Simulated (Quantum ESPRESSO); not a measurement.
Input and output of a dielectric-response calculation for GaP (F-43m, 2 atoms in the cell) (Quantum ESPRESSO).

Method of the run: PBE, GBRV 1.5 ultrasoft (PBE) pseudopotentials (plane waves; Quantum ESPRESSO 7.5).

```xyz
2
Lattice="-2.7332 0.0000 2.7332 0.0000 2.7332 2.7332 -2.7332 2.7332 0.0000" Properties=species:S:1:pos:R:3 pbc="T T T"
Ga     0.0000     0.0000     0.0000
P     -1.3666     1.3666     1.3666
```

Reference input (self-consistent single point, DFT, PBE, plane waves, GBRV 1.5 ultrasoft (PBE) pseudopotentials): ecutwfc = 50 Ry; ecutrho = 250 Ry; occupations = smearing; smearing = fermi-dirac; degauss = 0.00147 Ry; potentials = {Ga: ga_pbe_v1.4.uspp.F.UPF, P: p_pbe_v1.5.uspp.F.UPF}; K_POINTS = automatic 8 8 8 0 0 0; conv_thr = 1e-10 Ry. This run's input differs from it in these lines:

```diff
@@ -16,5 +16,4 @@
    ecutrho = 250
-   occupations = 'smearing'
-   smearing = 'fermi-dirac'
-   degauss = 0.00147
+   occupations = 'fixed'
+   nbnd = 20
 /
@@ -30,3 +29,3 @@
 K_POINTS {automatic}
-8 8 8  0 0 0
+12 12 12  0 0 0
```

Step 2 (ph.x):

```fortran
phonons at the zone centre
&INPUTPH
   prefix = 'run'
   outdir = './tmp'
   tr2_ph = 1.0d-14
   trans = .false.
   epsil = .true.
   zeu = .true.
/
0.0 0.0 0.0
```

The program printed (abridged):

Output of step 1:

```
     Self-consistent Calculation

     iteration #  1     ecut=    50.00 Ry     beta= 0.70

---- Real-time Memory Report at c_bands before calling an iterative solver
           105 MiB given to the printing process from OS
            57 MiB allocation reported by mallinfo(arena+hblkhd)
------------------

     total energy              =    -425.80303250 Ry
     estimated scf accuracy    <       7.58387368 Ry

     iteration #  2     ecut=    50.00 Ry     beta= 0.70

---- Real-time Memory Report at c_bands before calling an iterative solver
           150 MiB given to the printing process from OS
   [... lines left out ...]

---- Real-time Memory Report at c_bands before calling an iterative solver
           152 MiB given to the printing process from OS
            69 MiB allocation reported by mallinfo(arena+hblkhd)
------------------

     total energy              =    -430.92365607 Ry
     estimated scf accuracy    <       0.00000001 Ry

     iteration # 10     ecut=    50.00 Ry     beta= 0.70

---- Real-time Memory Report at c_bands before calling an iterative solver
           153 MiB given to the printing process from OS
            69 MiB allocation reported by mallinfo(arena+hblkhd)
------------------
     End of self-consistent calculation

     highest occupied, lowest unoccupied level (ev):     7.6069    9.2191

!    total energy              =    -430.92365607 Ry
     estimated scf accuracy    <          8.6E-11 Ry

     convergence has been achieved in  10 iterations

     Forces acting on atoms (cartesian axes, Ry/au):

     atom    1 type  1   force =    -0.00000000    0.00000000   -0.00000000
     atom    2 type  2   force =     0.00000000    0.00000000    0.00000000

     Total force =     0.000000     Total SCF correction =     0.000000

          total   stress  (Ry/bohr**3)                   (kbar)     P=       16.00
   0.00010875   0.00000000   0.00000000           16.00        0.00        0.00
   0.00000000   0.00010875  -0.00000000            0.00       16.00       -0.00
   0.00000000  -0.00000000   0.00010875            0.00       -0.00       16.00

   JOB DONE.
```

Output of step 2:

```
     Reading xml data from directory:

     ./tmp/run.save/

     G-vector sticks info
     --------------------
     sticks:   dense  smooth     PW     G-vecs:    dense   smooth      PW
     Sum         925     745    223                18421    13323    2229

     Reading collected, re-writing distributed wavefunctions in ./tmp/

     Number and degeneracy of irreps per q-point
       N         xq(1)         xq(2)         xq(3)   N irreps
       1   0.000000000   0.000000000   0.000000000       2
        3   3

     Calculation of q =    0.0000000   0.0000000   0.0000000

     phonons at the zone centre

     bravais-lattice index     =            2
     lattice parameter (alat)  =      10.3299  a.u.
     unit-cell volume          =     275.5681 (a.u.)^3
     number of atoms/cell      =            2
     number of atomic types    =            2
     kinetic-energy cut-off    =      50.0000  Ry
     charge density cut-off    =     250.0000  Ry
     convergence threshold     =      1.0E-14
     beta                      =       0.7000
     number of iterations used =            4
     Exchange-correlation= PBE
                           (   1   4   3   4   0   0   0)

     crystal axes: (cart. coord. in units of alat)
               a(1) = ( -0.5000  0.0000  0.5000 )
               a(2) = (  0.0000  0.5000  0.5000 )
               a(3) = ( -0.5000  0.5000  0.0000 )

     reciprocal axes: (cart. coord. in units 2 pi/alat)
               b(1) = ( -1.0000 -1.0000  1.0000 )
               b(2) = (  1.0000  1.0000  1.0000 )
               b(3) = ( -1.0000  1.0000 -1.0000 )

     Atoms inside the unit cell:

     Cartesian axes

     site n.  atom      mass           positions (alat units)
        1  Ga     69.7230   tau(    1) = (    0.00000    0.00000    0.00000  )
        2  P      30.9738   tau(    2) = (   -0.25000    0.25000    0.25000  )

     25 Sym.Ops. (with q -> -q+G )

     G cutoff =  675.7295  (  18421 G-vectors)     FFT grid: ( 40, 40, 40)
     number of k points=    72
                       cart. coord. in units 2pi/alat
        k(    1) = (   0.0000000   0.0000000   0.0000000), wk =   0.0011574
        k(    2) = (  -0.0833333   0.0833333  -0.0833333), wk =   0.0092593
        k(    3) = (  -0.1666667   0.1666667  -0.1666667), wk =   0.0092593
   [... 69 lines left out ...]

     ./ga_pbe_v1.4.uspp.F.UPF
     Pseudo is Ultrasoft + core correction, Zval = 19.0
     Using radial grid of  871 points,  6 beta functions with:
     Q(r) pseudized with  8 coefficients,  rinner =    1.250   1.250   1.250
                                                       1.250   1.250

     ./p_pbe_v1.5.uspp.F.UPF
     Pseudo is Ultrasoft + core correction, Zval =  5.0
     Using radial grid of  903 points,  6 beta functions with:
     Q(r) pseudized with  8 coefficients,  rinner =    1.300   1.300   1.300
                                                       1.300   1.300

     Mode symmetry, T_d (-43m)  point group:

     Electric field:
     Dielectric constant
     Born effective charges as d Force / d E

     Atomic displacements:
     There are    2 irreducible representations

     Representation     1      3 modes -  To be done

     Representation     2      3 modes -  To be done

     Electric Fields Calculation

      iter #   1   av.it.:   8.5
      thresh= 1.000E-02 alpha_mix =  0.700 |ddv_scf|^2 =  1.038E-07

      iter #   2   av.it.:  21.0
      thresh= 3.222E-05 alpha_mix =  0.700 |ddv_scf|^2 =  9.369E-09

   [... 3 blocks of this kind left out ...]

      iter #   6   av.it.:  21.6
      thresh= 2.575E-08 alpha_mix =  0.700 |ddv_scf|^2 =  1.287E-15

     End of electric fields calculation

          Dielectric constant in cartesian axis

          (      10.535662548       0.000000000      -0.000000000 )
          (      -0.000000000      10.535662548       0.000000000 )
          (      -0.000000000       0.000000000      10.535662548 )

          Effective charges (d Force / dE) in cartesian axis without acoustic sum rule applied (asr)

           atom    1  Ga    Mean Z*:        2.17100
      Ex  (        2.17100        0.00000        0.00000 )
      Ey  (        0.00000        2.17100        0.00000 )
      Ez  (        0.00000       -0.00000        2.17100 )
           atom    2  P     Mean Z*:       -2.17842
      Ex  (       -2.17842        0.00000        0.00000 )
      Ey  (        0.00000       -2.17842        0.00000 )
      Ez  (        0.00000        0.00000       -2.17842 )

          Effective charges Sum: Mean:       -0.00741
             -0.00741        0.00000        0.00000
              0.00000       -0.00741        0.00000
              0.00000        0.00000       -0.00741

          Effective charges (d Force / dE) in cartesian axis with asr applied:
           atom    1  Ga    Mean Z*:        2.17471
      E*x (        2.17471       -0.00000        0.00000 )
      E*y (       -0.00000        2.17471        0.00000 )
      E*z (        0.00000       -0.00000        2.17471 )
           atom    2  P     Mean Z*:       -2.17471
      E*x (       -2.17471        0.00000       -0.00000 )
      E*y (        0.00000       -2.17471        0.00000 )
      E*z (       -0.00000        0.00000       -2.17471 )
   JOB DONE.
```

The run converged in 10 iterations. 

Summary of the result:
* **Free energy E − TS**: -5863.0150 eV
* **Top of the valence band (on the code's own zero)**: 7.61 eV
* **Gap on the k-point mesh**: 1.61 eV
* **Pressure**: 1.60 GPa
* **ε∞ at this k-point mesh, which may be far from converged in small-gap cells (xx, yy, zz)**: 10.5, 10.5, 10.5
* **Born charges at this mesh (mean of the diagonal, e)**: Ga 2.17, P -2.17

The starting cell has typed, rounded lattice constants, without a prior relaxation at this level. Its lattice was rescaled by up to half a per cent.
